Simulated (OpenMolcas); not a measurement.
System: Co(Br)(hfac), isolated, at a loosely converged GFN2-xTB geometry, the same for all spins.

```xyz
16

Co     0.0000     0.0000     0.0000
Br     0.7719     1.9784     0.1851
F     -1.6566    -2.9776     3.0503
C     -1.0405    -3.5743     2.0280
F     -1.7489    -4.6600     1.7141
F      0.1539    -3.9919     2.4632
C     -0.8732    -2.6011     0.8392
C     -1.3801    -2.9800    -0.4032
C     -1.3035    -2.0991    -1.4856
C     -1.9643    -2.5840    -2.7958
F     -1.8279    -1.7063    -3.7808
F     -1.4287    -3.7431    -3.2009
F     -3.2740    -2.8019    -2.6185
O     -0.7783    -0.9635    -1.5004
O     -0.2859    -1.5236     1.1078
H     -1.8630    -3.9351    -0.5257
```

Lowest spin-free states from state-averaged CASSCF(7,5) on the 3d orbitals, ANO-RCC-VDZP on Co, F, O and ANO-RCC-VDZ on Br, C, H, scalar-relativistic DKH2, RICD integrals (OpenMolcas 26.06):

| state | orbital degeneracy | energy (cm⁻¹) |
|---|---|---|
| quartet (non-degenerate) | 1 | 0.0 |
| quartet (non-degenerate) | 1 | 209 |
| quartet (non-degenerate) | 1 | 592 |
| quartet (non-degenerate) | 1 | 742 |
| quartet (non-degenerate) | 1 | 4560 |
| quartet (non-degenerate) | 1 | 4600 |
| quartet (non-degenerate) | 1 | 6030 |
| doublet (non-degenerate) | 1 | 15380 |
| doublet (non-degenerate) | 1 | 16570 |

**Question.** What ligand-field and repulsion parameters go with these states?

**Answer.** B (Racah): 1168 cm⁻¹
C (Racah): 4351 cm⁻¹
One-electron ligand-field levels: 0, 178, 1600, 3540, 8620 cm⁻¹

The parameters are least-squares fits to the active-space integrals of the highest spin's orbitals (rms remainder 528 cm⁻¹), not to the state energies.

Ligand-to-metal charge-transfer configurations lie outside the minimal active space. All energies are vertical, at one fixed geometry that need not be a minimum. CASSCF on this space leaves out dynamic correlation. The species was generated by rule and need not be a known compound.
